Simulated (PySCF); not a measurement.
Gas-phase reaction: 2 HCl + c-Si3H6 + 2 O → 2 H3SiOH + SiCl2

Energies from PySCF, thermal terms from the rigid-rotor harmonic-oscillator model, ideal gas at 1 bar. † marks an energy on the PBE0/def2-TZVP geometry and frequencies; other levels use their own. MP2 freezes the core. 6-31G* has spherical d functions here. Open shells (unrestricted): O (multiplicity 3, electronic degeneracy 9); the rest are closed-shell singlets. Spin-orbit splitting is ignored; it lowers the true energy and changes the entropy of O. B3LYP is the form with VWN-RPA correlation. c-Si3H6, H3SiOH: computed as isolated molecules; such fragments, hydroxides, amides, oligomers or adducts are transient or little studied in the gas. MP2 isn't extrapolated to the basis-set limit; its ΔH°(298 K) is -1229.6 kJ in def2-SVP and -1347.2 kJ in def2-TZVPP. The harmonic model lacks anharmonicity and excited electronic states, which grow with temperature; levels with a mode under 35 cm⁻¹ are left out. Internal rotation in H3SiOH is treated as a harmonic vibration of one conformer, which makes the entropy rough.

ΔH° and ΔS° at 298 K: B3LYP/6-31G* -1226 kJ, -206 J/K; B3LYP/def2-TZVP† -1288 kJ, -207 J/K; HF/6-31G* -843 kJ, -200 J/K; HF/def2-TZVP† -912 kJ, -207 J/K; MP2/def2-TZVPP† -1347 kJ, -207 J/K.

With the heat capacities included, give log10 K (1 bar) at 800, 1200, 1400, 1600, 2000 K from B3LYP/6-31G*, B3LYP/def2-TZVP†, HF/6-31G*, HF/def2-TZVP†, MP2/def2-TZVPP†.


```csv
T (K),B3LYP/6-31G*,B3LYP/def2-TZVP†,HF/6-31G*,HF/def2-TZVP†,MP2/def2-TZVPP†
800,68.8,72.7,44.0,48.1,76.6
1200,41.8,44.4,25.4,28.0,47.0
1400,34.0,36.3,20.0,22.2,38.5
1600,28.2,30.2,16.0,17.9,32.1
2000,20.1,21.6,10.4,11.8,23.2
```
